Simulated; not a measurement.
# Bands, cutoff and cost in G0W0 for In2O3 (R-3c)

How do accuracy and time trade against each other in G0W0 on In2O3 (R-3c)?

Program: an electronic-structure code. Level of theory: G0W0 on LDA, plane waves, PAW. Results are calculated unless marked as measured.

This is a report of a sequence of runs, with most program output left out.

**1. Starting point**

The structure is trigonal, space group R-3c (No. 167). The conventional cell has a = 5.487 Å, b = 5.487 Å, c = 14.510 Å, α = 90.00°, β = 90.00°, γ = 120.00°. Nearest to In lie 6 O at 2.12 to 2.26 Å. Nearest to O lie 4 In at 2.12 to 2.26 Å. Farther neighbours and most contacts between anions are not listed.

The cell and positions come from the Crystallography Open Database and are kept as given unless a step says otherwise. This is not the form that In2O3 usually takes at ambient conditions. The default PAW set here is soft_2. Its files were made with PBE.

**2. 113 empty bands, screening to 54 eV**

Now the one-shot GW correction: screening in the RPA, then the self-energy of the levels asked for.

Contents of input.yaml:

```yaml
crystal:
  lattice:
    - [2.7435, 1.5839604635, 4.8366666667]
    - [-2.7435, 1.5839604635, 4.8366666667]
    - [0.0, -3.167920927, 4.8366666667]
  atoms:
    - { symbol: In, position: [0.35731, 0.35731, 0.35731] }
    - { symbol: In, position: [0.14269, 0.14269, 0.14269] }
    - { symbol: In, position: [0.64269, 0.64269, 0.64269] }
    - { symbol: In, position: [0.85731, 0.85731, 0.85731] }
    - { symbol: O, position: [0.548, 0.952, 0.25] }
    - { symbol: O, position: [0.25, 0.548, 0.952] }
    - { symbol: O, position: [0.952, 0.25, 0.548] }
    - { symbol: O, position: [0.452, 0.048, 0.75] }
    - { symbol: O, position: [0.75, 0.452, 0.048] }
    - { symbol: O, position: [0.048, 0.75, 0.452] }
kpoints:
  mp_grid: { grid: [4, 4, 4] }
hamiltonian:
  xc: lda
scf:
  occupations: { method: fixed }
gw:
  n_empty_bands: 113
  ecut_chi: 54
  qp_bands: [v3, c3]
  qp_kpoints: band_edges
  screening: { model: contour_deformation }
```

Run with:

```bash
$ dft run input.yaml --threads 3 --pin off --max-ram 64512MiB --backend cuda --events-out ev --progress --plain --runs-dir out --devices 1 --max-vram 24GiB  # rebuilt from the run's record
```

Elapsed: 25 s, on 1 × NVIDIA H100 80GB HBM3 (shared by 3 runs) with 3 threads of AMD EPYC 7R13 (Zen 3), shared host; peak memory 1.2 GiB.

This step gave:

- bands summed: 157
- RPA ε∞ on this mesh (eigenvalues): 5.290, 5.430, 5.430
- plane waves in the screening matrix: 119
- q-points in the mesh: 64
- G0W0 gap on the mesh: 2.279 eV
- k of the valence top: 0, 0, 0
- k of the conduction bottom: 0, 0, 0
- starting gap on the mesh: 1.184 eV
- Z at the valence top: 0.7507
- Z at the conduction bottom: 0.8212
- least direct G0W0 gap on the computed points: 2.279 eV

The gap on the mesh goes from 1.18 eV to 2.28 eV, a correction of +1.09 eV, though a band edge has moved to another state.

**3. 321 empty bands, screening to 108 eV**

Another rung: the empty bands reach about as high as the screening cutoff, so the two stay in balance.

input.yaml: that of step 2 with these lines changed.

```diff
@@ -23,4 +23,4 @@
 gw:
-  n_empty_bands: 113
-  ecut_chi: 54
+  n_empty_bands: 321
+  ecut_chi: 108
   qp_bands: [v3, c3]
```

Run time: 22 s. Hardware: 1 × NVIDIA H100 80GB HBM3 (shared by 3 runs) with 3 threads; peak memory 1.6 GiB.

This step gave:

| Quantity | Value |
| --- | --- |
| bands summed | 365 |
| RPA ε∞ on this mesh (eigenvalues) | 5.216, 5.361, 5.361 |
| plane waves in the screening matrix | 327 |
| q-points in the mesh | 64 |
| G0W0 gap on the mesh | 2.356 eV |
| k of the valence top | 0, 0, 0.25 |
| k of the conduction bottom | 0, 0, 0 |
| starting gap on the mesh | 1.184 eV |
| Z at the valence top | 0.7362 |
| Z at the conduction bottom | 0.8144 |
| least direct G0W0 gap on the computed points | 2.381 eV |

Against the run with 4×4×4 mesh, 113 empty bands, screening to 54 eV, the gap moves by +0.08 eV.

**4. 691 empty bands, screening to 180 eV**

input.yaml: that of step 3 with these lines changed.

```diff
@@ -23,4 +23,4 @@
 gw:
-  n_empty_bands: 321
-  ecut_chi: 108
+  n_empty_bands: 691
+  ecut_chi: 180.0
   qp_bands: [v3, c3]
```

Elapsed: 37 s, on 1 × NVIDIA H100 80GB HBM3 (shared by 3 runs) with 3 threads; peak memory 2.9 GiB; 64 s of CPU time.

Numbers from this step:

- bands summed: 735
- RPA ε∞ on this mesh (eigenvalues): 5.183, 5.319, 5.319
- plane waves in the screening matrix: 683
- G0W0 gap on the mesh: 2.456 eV
- k of the valence top: 0, 0, 0.25
- k of the conduction bottom: 0, 0, 0
- starting gap on the mesh: 1.184 eV
- least direct G0W0 gap on the computed points: 2.498 eV

Against the run with 4×4×4 mesh, 321 empty bands, screening to 108 eV, the gap moves by +0.10 eV.

**5. Changing the k mesh: 2×2×2 mesh, 321 empty bands, screening to 108 eV**

A second mesh at equal bands and cutoff isolates the sampling error. Bands and cutoff differ from the step before, so it is read against an earlier run that matches them.

input.yaml: that of step 4 with these lines changed.

```diff
@@ -17,3 +17,3 @@
 kpoints:
-  mp_grid: { grid: [4, 4, 4] }
+  mp_grid: { grid: [2, 2, 2] }
 hamiltonian:
@@ -23,4 +23,4 @@
 gw:
-  n_empty_bands: 691
-  ecut_chi: 180.0
+  n_empty_bands: 321
+  ecut_chi: 108
   qp_bands: [v3, c3]
```

Elapsed: 5.6 s, on 1 × NVIDIA H100 80GB HBM3 (shared by 3 runs) with 3 threads; peak memory 1.2 GiB.

Numbers from this step:

- bands summed: 365
- RPA ε∞ on this mesh (eigenvalues): 9.040, 9.040, 9.707
- plane waves in the screening matrix: 327
- G0W0 gap on the mesh: 2.129 eV
- k of the valence top: 0, 0, 0
- k of the conduction bottom: 0, 0, 0
- starting gap on the mesh: 1.203 eV
- least direct G0W0 gap on the computed points: 2.129 eV

Against the run with 4×4×4 mesh, 321 empty bands, screening to 108 eV, the gap moves by −0.23 eV. A band edge is found at another k point on this mesh.

**6. Changing the frequency model: 4×4×4 mesh, 691 empty bands, screening to 180 eV, plasmon pole**

A plasmon pole stands in for the full frequency dependence of the screening; this run shows what that costs in accuracy. Bands and cutoff differ from the step before, so it is read against an earlier run that matches them.

input.yaml: that of step 5 with these lines changed.

```diff
@@ -17,3 +17,3 @@
 kpoints:
-  mp_grid: { grid: [2, 2, 2] }
+  mp_grid: { grid: [4, 4, 4] }
 hamiltonian:
@@ -23,6 +23,6 @@
 gw:
-  n_empty_bands: 321
-  ecut_chi: 108
+  n_empty_bands: 691
+  ecut_chi: 180.0
   qp_bands: [v3, c3]
   qp_kpoints: band_edges
-  screening: { model: contour_deformation }
+  screening: { model: godby_needs }
```

Run time: 91 s. Hardware: 1 × NVIDIA H100 80GB HBM3 (shared by 3 runs) with 3 threads; peak memory 5.6 GiB.

Numbers from this step:

```yaml
bands_summed: 735
plasmon_pole_fit_frequency: 31.02 eV
rpa_eps_infinity_on_this_mesh_eigenvalues: 5.183, 5.319, 5.319
plane_waves_in_the_screening_matrix: 683
g0w0_gap_on_the_mesh: 2.480 eV
k_of_the_valence_top: 0, 0, 0.25
k_of_the_conduction_bottom: 0, 0, 0
starting_gap_on_the_mesh: 1.184 eV
least_direct_g0w0_gap_on_the_computed_points: 2.506 eV
```

Against the run with 4×4×4 mesh, 691 empty bands, screening to 180 eV, the gap moves by +0.02 eV.

**7. Changing the files and raising the bands: 4×4×4 mesh, 1025 empty bands, screening to 234 eV, hard PAW files**

Other atomic data (hard PAW) test the pseudisation: the cutoff goes from 420 to 930 eV and the valence electrons from 88 to 120, which opens shells that were frozen. Bands and screening cutoff change too, so the step is no clean test of the files.

input.yaml: that of step 6 with these lines changed.

```diff
@@ -20,2 +20,3 @@
   xc: lda
+  pseudopotentials: { kind: paw, source: dft }
 scf:
@@ -23,6 +24,6 @@
 gw:
-  n_empty_bands: 691
-  ecut_chi: 180.0
+  n_empty_bands: 1025
+  ecut_chi: 234.0
   qp_bands: [v3, c3]
   qp_kpoints: band_edges
-  screening: { model: godby_needs }
+  screening: { model: contour_deformation }
```

Elapsed: 2.2 min, on 1 × NVIDIA H100 80GB HBM3 (shared by 3 runs) with 3 threads; peak memory 6.6 GiB; 4.1 min of CPU time.

This step gave:

```
bands summed                                 : 1085
RPA ε∞ on this mesh (eigenvalues)            : 5.165, 5.306, 5.306
plane waves in the screening matrix          : 1015
G0W0 gap on the mesh                         : 2.552 eV
k of the valence top                         : 0, 0, 0.25
k of the conduction bottom                   : 0, 0, 0
starting gap on the mesh                     : 1.188 eV
least direct G0W0 gap on the computed points : 2.570 eV
```

Against the run with 4×4×4 mesh, 691 empty bands, screening to 180 eV, the gap moves by +0.10 eV.

**8. Side by side**

Times are wall times on 1 × NVIDIA H100 80GB HBM3 (shared by 3 runs) with 3 threads of AMD EPYC 7R13 (Zen 3), shared host. The host was busy with other work, so they are no guide to cost.

```
 mesh        files            frequency  bands summed  cutoff (eV)  start (eV)  G0W0 (eV)     time  host memory (GiB)
4×4×4  default PAW  contour deformation           157           54       1.184      2.279     25 s                1.2
4×4×4  default PAW  contour deformation           365          108       1.184      2.356     22 s                1.6
4×4×4  default PAW  contour deformation           735          180       1.184      2.456     37 s                2.9
2×2×2  default PAW  contour deformation           365          108       1.203      2.129    5.6 s                1.2
4×4×4  default PAW         plasmon pole           735          180       1.184      2.480     91 s                5.6
4×4×4     hard PAW  contour deformation          1085          234       1.188      2.552  2.2 min                6.6
```

How the two edges are built up, in eV (the quasiparticle level is the starting level plus Σx plus Σc less Vxc):

```csv
run,edge,start,Σx,Σc,Vxc,Z,QP
157 bands,valence top,8.54,-27.54,4.75,-22.73,0.75,8.49
157 bands,conduction bottom,9.77,-12.67,-3.09,-16.76,0.82,10.77
365 bands,valence top,8.58,-26.85,4.74,-21.76,0.74,8.23
365 bands,conduction bottom,9.77,-12.67,-3.27,-16.76,0.81,10.59
735 bands,valence top,8.58,-26.85,4.48,-21.76,0.73,7.98
735 bands,conduction bottom,9.77,-12.67,-3.43,-16.76,0.81,10.43
```

 Where G0W0 reorders the edges (157 bands), the two states listed lie further apart at the start than the starting gap.

**9. What came out**

* 157 bands, 54 eV: 2.279 eV
* 365 bands, 108 eV: 2.356 eV
* 735 bands, 180 eV: 2.456 eV
* estimated limit in bands and cutoff: 2.56 eV
* mesh and start: 4×4×4, LDA

In words: A line in one over the bands through the two highest rungs gives 2.56 eV, +0.10 eV from the top rung; the pair below can't check it, so it is rough. The rungs stand 0.28 eV (157 bands), 0.20 eV (365 bands) and 0.10 eV (735 bands) from it. From 157 to 735 bands the gap moves by +0.18 eV. On the 2×2×2 mesh in place of 4×4×4 the gap differs by −0.23 eV, of which +0.02 eV is already in the start. The plasmon-pole model gives +0.02 eV against contour deformation, 2 % of the correction, and saved no time in this program. With hard PAW files and 1085 bands the gap is 2.55 eV; the line for the default PAW files gives 2.49 eV at that count, a difference of +0.06 eV that holds the line's own error too. The many-body steps are scalar-relativistic: spin-orbit coupling is not in them.

[Paths, hosts, dates, memory and timing lines, banners, echoed tables and standing remarks are left out of the program output.]

[Logs are printed without paths, hosts, clocks, repeated set-up lines and the standing remarks that a program may print on its own settings, such as how far it seeks lower states.]

[Runs of the session that timed out or met a known fault of the program may be left out.]

[Cells called generated may have been cut or substituted from an entry of the Crystallography Open Database or the Materials Project.]

[Hosts, paths, dates, database ids (printed as entryN), source tags and the programs' standing remarks are cut or masked in the printed files.]
